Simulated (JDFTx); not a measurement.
BeRh(111) slab cut from bulk BeRh (space group Pm-3m, indices of the conventional cell, lattice of the Materials Project entry mp-11276, not re-optimised): 11 atoms in 11 planes, a 1x1 cell of 13.27 Å² (|a| = 3.914, |b| = 3.914 Å), 8.0 Å between the outermost planes, Be outermost, slab composition Be6Rh5, cell height 24.0 Å, 6×6×1 k mesh, Fermi smearing 0.01 Ha, no spin polarisation. Whether this polymorph is the ambient one wasn't checked.

Method: PBE, GBRV ultrasoft potentials, plane waves to 20/100 Ha, in a modified build of JDFTx. Vacuum. The outer atoms relax from bulk positions, keeping the cell's symmetry; the lattice is not PBE's own optimum in this code, and that strain can shift the moves by a few hundredths of an ångström. Input:

```
lattice \
  7.3971204718 3.6985602359 0.0000000000 \
  0.0000000000 6.4060942349 0.0000000000 \
  0.0000000000 0.0000000000 45.3534269910
coords-type Lattice
ion Be 0.3333333330 0.3333333330 -0.1664627120 1
ion Be 0.6666666670 0.6666666670 -0.0998776270 0
ion Be 0.0000000000 0.0000000000 -0.0332925420 0
ion Be 0.3333333330 0.3333333330 0.0332925420 0
ion Be 0.6666666670 0.6666666670 0.0998776270 0
ion Be 0.0000000000 0.0000000000 0.1664627120 1
ion Rh 0.0000000000 0.0000000000 -0.1331701700 1
ion Rh 0.3333333330 0.3333333330 -0.0665850850 0
ion Rh 0.6666666670 0.6666666670 0.0000000000 0
ion Rh 0.0000000000 0.0000000000 0.0665850850 0
ion Rh 0.3333333330 0.3333333330 0.1331701700 1
ion-species pseudo/be_pbe_v1.4.upf
ion-species pseudo/rh_pbe_v1.4.upf
elec-cutoff 20 100
elec-ex-corr gga-PBE
coulomb-interaction Slab 001
coulomb-truncation-embed 0 0 0
kpoint-folding 6 6 1
elec-smearing Fermi 0.01
lcao-params 10
elec-n-bands 67
electronic-scf nIterations 100 energyDiffThreshold 1e-07
ionic-minimize nIterations 10 energyDiffThreshold 1e-5 knormThreshold 4e-4
dump-name vac.$VAR
dump End State Ecomponents EigStats BandEigs Forces ElecDensity IonicPositions Fillings Kpoints Dtot
```

Question: How far do the free atoms of the upper face move along the normal, and how much energy is released?

Answer: Be (atom 6) -0.24 Å, Rh (atom 11) 0.11 Å (positive: outward). The free energy falls by 0.432 eV per cell, 261 mJ/m².
